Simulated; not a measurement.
DFT, PBE, plane waves, the program's default PAW files: AlCr2C, atoms displaced (from the phase in space group 194, mp-9956) (C2Al2Cr4), 8 atoms, spin-polarised from a ferromagnetic start (4 μB on Cr), ending non-magnetic. Basis and mesh were picked for this test and aren't claimed converged.

| Property | Result |
|---|---|
| cell | 2.83, 2.83, 12.60 Å; 90, 90, 120° |
| distance to the nearest atom | 1.85 to 2.58 Å |
| task | single point |
| k mesh | 8×8×2 |
| hamiltonian.xc | pbe |
| kind of files | paw |
| scf.occupations.method | fermi_dirac |
| scf.occupations.width | 0.05 eV |
| output.forces | true |
| magnetization.spin_polarized | true |
| binding of workers (--pin) | off |
| k-point pools (--kpoint-pools) | 1 |
| memory maximum (--max-ram) | 8GiB |
| accuracy | medium (default) |
| basis.precision | auto (default) |
| basis.xc_grid | 2 (default) |
| scf.eigensolver.kind | auto (default) |
| scf.mixing.algorithm | auto (default) |
| scf.mixing.preconditioner | auto (default) |
| scf.convergence.dr2_threshold | 1e-07 (default) |
| scf.lower_state_search | light (default) |
| k-points after symmetry (for each spin) | 68 |
| bands at the start | 52 |
| electrons | 70 |
| plane waves at Γ | 1735 |
| cutoff (eV) | 420 |
| FFT grid | 20×20×90 |
| symmetry operations | 1 |

One run each. The counts of a restarted run leave out the earlier run.

All on 4 threads. Base settings, kept where nothing else is said: earlier_run = none (default) (scf.initial_density.chi_scale, scf.initial_density.normalization, checkpoint.read, checkpoint.density_extrapolation, kpoints.initial_grid not set). The settings tried:
- kpoints.initial_grid = auto
- checkpoint.read = first.ck, earlier_run = first_atom_moved_ang=0.03 orbitals_saved=true, checkpoint.density_extrapolation = none
- checkpoint.read = first.ck, earlier_run = first_atom_moved_ang=0 orbitals_saved=false kpoints.mp_grid.grid=4×4×1
- scf.initial_density.chi_scale = 0.1
- checkpoint.read = first.ck, earlier_run = first_atom_moved_ang=0 orbitals_saved=true scf.convergence.dr2_threshold=0.001
- checkpoint.read = first.ck, earlier_run = first_atom_moved_ang=0.3 orbitals_saved=false
- checkpoint.read = first.ck, earlier_run = first_atom_moved_ang=0 orbitals_saved=false hamiltonian.xc=lda
- checkpoint.read = first.ck, earlier_run = first_atom_moved_ang=0.1 orbitals_saved=false, checkpoint.density_extrapolation = none
- checkpoint.read = first.ck, earlier_run = first_atom_moved_ang=0.1 orbitals_saved=false, checkpoint.density_extrapolation = follow_atoms
- checkpoint.read = first.ck, earlier_run = first_atom_moved_ang=0.03 orbitals_saved=false
- the base settings
- checkpoint.read = first.ck, earlier_run = first_atom_moved_ang=0.1 orbitals_saved=false
- checkpoint.read = first.ck, earlier_run = first_atom_moved_ang=0 orbitals_saved=false scf.convergence.dr2_threshold=0.001
- scf.initial_density.chi_scale = 0, scf.initial_density.normalization = cell

### Question
Which settings need the fewest SCF iterations (all cycles of the run, searches included), which the most, and do any fail to converge?

### Answer
Fewest SCF iterations (all cycles of the run, searches included): checkpoint.read = first.ck, earlier_run = first_atom_moved_ang=0 orbitals_saved=false scf.convergence.dr2_threshold=0.001 (3); checkpoint.read = first.ck, earlier_run = first_atom_moved_ang=0 orbitals_saved=true scf.convergence.dr2_threshold=0.001 (3). Most among those that reach the base run's result: kpoints.initial_grid = auto (78). All converged.

| setting | SCF iterations (all cycles of the run, searches included) | applications of H to a band | end |
|---|---|---|---|
| checkpoint.read = first.ck, earlier_run = first_atom_moved_ang=0 orbitals_saved=false scf.convergence.dr2_threshold=0.001 | 3 | 72715 | converged |
| checkpoint.read = first.ck, earlier_run = first_atom_moved_ang=0 orbitals_saved=true scf.convergence.dr2_threshold=0.001 | 3 | 51065 | converged |
| checkpoint.read = first.ck, earlier_run = first_atom_moved_ang=0 orbitals_saved=false hamiltonian.xc=lda | 11 | 128295 | converged |
| checkpoint.read = first.ck, earlier_run = first_atom_moved_ang=0.03 orbitals_saved=false | 13 | 136880 | converged |
| checkpoint.read = first.ck, earlier_run = first_atom_moved_ang=0.1 orbitals_saved=false | 13 | 141235 | converged |
| checkpoint.read = first.ck, earlier_run = first_atom_moved_ang=0.3 orbitals_saved=false | 16 | 150553 | converged |
| checkpoint.read = first.ck, earlier_run = first_atom_moved_ang=0.03 orbitals_saved=true, checkpoint.density_extrapolation = none | 19 | 161187 | converged |
| checkpoint.read = first.ck, earlier_run = first_atom_moved_ang=0.1 orbitals_saved=false, checkpoint.density_extrapolation = none | 20 | 195269 | converged |
| the base settings | 23 | 283680 | converged |
| scf.initial_density.chi_scale = 0.1 | 23 | 283680 | converged |
| scf.initial_density.chi_scale = 0, scf.initial_density.normalization = cell | 23 | 278202 | converged |
| checkpoint.read = first.ck, earlier_run = first_atom_moved_ang=0.1 orbitals_saved=false, checkpoint.density_extrapolation = follow_atoms | 32 | 386023 | converged |
| checkpoint.read = first.ck, earlier_run = first_atom_moved_ang=0 orbitals_saved=false kpoints.mp_grid.grid=4×4×1 | 36 | 373333 | converged |
| kpoints.initial_grid = auto | 78 | 345249 | converged |

Keys are those of the program.
